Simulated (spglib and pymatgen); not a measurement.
## TiP4W3 in Pm

Space group Pm (No. 6); a = 5.7523 Å, b = 3.2802 Å, c = 6.2991 Å, α = 90.00°, β = 90.19°, γ = 90.00°

| atom | site | symmetry | x | y | z |
|---|---|---|---|---|---|
| Ti | 1b | m | 0.5092 | 0.5000 | 0.6907 |
| P | 1b | m | 0.6894 | 0.5000 | 0.0692 |
| P | 1b | m | 0.1906 | 0.5000 | 0.4340 |
| P | 1a | m | 0.3104 | 0.0000 | 0.9330 |
| P | 1a | m | 0.8140 | 0.0000 | 0.5624 |
| W | 1b | m | 0.0076 | 0.5000 | 0.8105 |
| W | 1a | m | 0.4889 | 0.0000 | 0.3117 |
| W | 1a | m | 0.9899 | 0.0000 | 0.1885 |

Problem. What layers does a cut along (110) meet, and what is the surface unit cell?

Solution. Surface mesh 6.299 Å × 6.622 Å, angle 90.2°, area 41.71 Å². The stacking repeats (up to a lateral shift) every 2.849 Å. Layers (atoms within 0.1 Å grouped), per mesh:

```tsv
layer	height (Å)	atoms	gap to next (Å)
1	0.00	P	0.35
2	0.35	P	0.53
3	0.88	W Ti	0.54
4	1.42	P	0.34
5	1.77	P	0.54
6	2.30	W2	0.55
```

Coordinates from mp-1216739 of the Materials Project (computed, not measured). Worked out with spglib and pymatgen to 0.01 Å.
